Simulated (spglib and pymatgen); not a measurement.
```
CELL_PARAMETERS angstrom
     -2.46766     2.46766    14.57712
      2.46766    -2.46766    14.57712
      2.46766     2.46766   -14.57712
ATOMIC_POSITIONS crystal
  Ca 0.16883 0.66883 0.50000
  Ca 0.41883 0.41883 0.00000
  Ca 0.58117 0.58117 0.00000
  Ca 0.33117 0.83117 0.50000
  Ca 0.00080 0.50080 0.50000
  Ca 0.25080 0.25080 0.00000
  Ca 0.74920 0.74920 0.00000
  Ca 0.49920 0.99920 0.50000
  In 0.90950 0.90950 0.00000
  In 0.65950 0.15950 0.50000
  In 0.84050 0.34050 0.50000
  In 0.09050 0.09050 0.00000
  N  0.25000 0.75000 0.50000
  N  0.50000 0.50000 0.00000
```

Convert this structure to an XYZ file.


```xyz
14
Lattice="-2.4677 2.4677 14.5771 2.4677 -2.4677 14.5771 2.4677 2.4677 -14.5771" Properties=species:S:1:pos:R:3 pbc="T T T"
Ca     2.4677     0.0000     4.9221
Ca     0.0000     0.0000    12.2107
Ca     0.0000     0.0000    16.9436
Ca     2.4677     0.0000     9.6550
Ca     2.4677     0.0000     0.0233
Ca     0.0000     0.0000     7.3119
Ca     0.0000     0.0000    21.8424
Ca     2.4677     0.0000    14.5538
In     0.0000     0.0000    26.5158
In     0.0000     2.4677     4.6501
In     0.0000     2.4677     9.9270
In     0.0000     0.0000     2.6385
N      2.4677     0.0000     7.2886
N      0.0000     0.0000    14.5771
```

Coordinates from mp-20419 of the Materials Project (computed, not measured). By spglib and pymatgen, symprec 0.01 Å.
